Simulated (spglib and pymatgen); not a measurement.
Simulated powder pattern, Co Kα, λ = 1.79026 Å (kinematic, ideal powder, no thermal factors, no anomalous dispersion; the 14 strongest lines at most, above 1 %, up to 2θ = 90°):

```tsv
2θ (°)	I/Imax (%)
26.20	54
28.36	42
28.37	47
28.63	55
29.60	100
29.81	80
33.25	34
33.28	26
33.62	32
34.94	31
36.04	34
36.25	26
39.20	30
53.53	28
```

Which structure gives this pattern?
A) Mn2SiS4, Pnma (No. 62), a = 12.6974 Å, b = 7.4262 Å, c = 5.9359 Å, α = β = γ = 90.00°
B) SiHg4S6, Cc (No. 9), a = 12.6687 Å, b = 7.2782 Å, c = 12.6797 Å, α = γ = 90.00°, β = 110.33°
C) Cs2Hg3S4, Ibam (No. 72), a = 6.3454 Å, b = 11.7857 Å, c = 14.5744 Å, α = β = γ = 90.00°
D) Hg2SeS, P-4m2 (No. 115), a = b = 4.2901 Å, c = 6.0591 Å, α = β = γ = 90.00°

B, SiHg4S6, Cc (No. 9), a = 12.6687 Å, b = 7.2782 Å, c = 12.6797 Å, α = γ = 90.00°, β = 110.33°

Other candidates: Cs2Hg3S4, DFT-relaxed, Materials Project mp-1105419; Hg2SeS, DFT-relaxed, Materials Project mp-1223907; Mn2SiS4, DFT-relaxed, Materials Project mp-5056.

Structure: Materials Project mp-17948, relaxed with DFT. Analysis: spglib and pymatgen, 0.01 Å.
